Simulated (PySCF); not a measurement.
Gas-phase reaction: 2 H3SiNH2 = SiH2(NH2)2 + SiH4

Method: PySCF energies (xtb for GFN2) plus ideal-gas RRHO corrections (1 bar). † marks an energy on the PBE0/def2-TZVP geometry and frequencies; other levels use their own. MP2 and CCSD(T) freeze the core. All species are closed-shell singlets. B3LYP is the form with VWN-RPA correlation. No R ln 2 is added for the mirror-image form of SiH2(NH2)2. H3SiNH2, SiH2(NH2)2: computed as isolated molecules; such fragments, hydroxides, amides, oligomers or adducts are transient or little studied in the gas. MP2 isn't extrapolated to the basis-set limit; its ΔH°(298 K) is -22.5 kJ in def2-SVP and -23.9 kJ in def2-TZVPP. CCSD(T) isn't extrapolated to the basis-set limit; its ΔH°(298 K) is -22.6 kJ in def2-SVP and -24.4 kJ in def2-TZVPP. The harmonic model lacks anharmonicity and excited electronic states, which grow with temperature; levels with a mode under 35 cm⁻¹ are left out. Internal rotation in H3SiNH2, SiH2(NH2)2 is treated as a harmonic vibration of one conformer, which makes the entropy rough.

ΔH° and ΔS° at 298 K: B3LYP/def2-TZVP† -23 kJ, -34 J/K; CCSD(T)/def2-TZVPP† -24 kJ, -34 J/K; GFN2-xTB 1 kJ, -30 J/K; MP2/def2-TZVPP† -24 kJ, -34 J/K.

Q: With the heat capacities included, give log10 K (1 bar) at 500, 800, 1000, 1600, 2500 K from B3LYP/def2-TZVP†, CCSD(T)/def2-TZVPP†, GFN2-xTB, MP2/def2-TZVPP†.

A: 
| T (K) | B3LYP/def2-TZVP† | CCSD(T)/def2-TZVPP† | GFN2-xTB | MP2/def2-TZVPP† |
|---|---|---|---|---|
| 500 | 0.6 | 0.8 | -1.6 | 0.7 |
| 800 | -0.2 | -0.2 | -1.6 | -0.2 |
| 1000 | -0.5 | -0.5 | -1.6 | -0.5 |
| 1600 | -1.0 | -0.9 | -1.6 | -1.0 |
| 2500 | -1.2 | -1.2 | -1.6 | -1.2 |
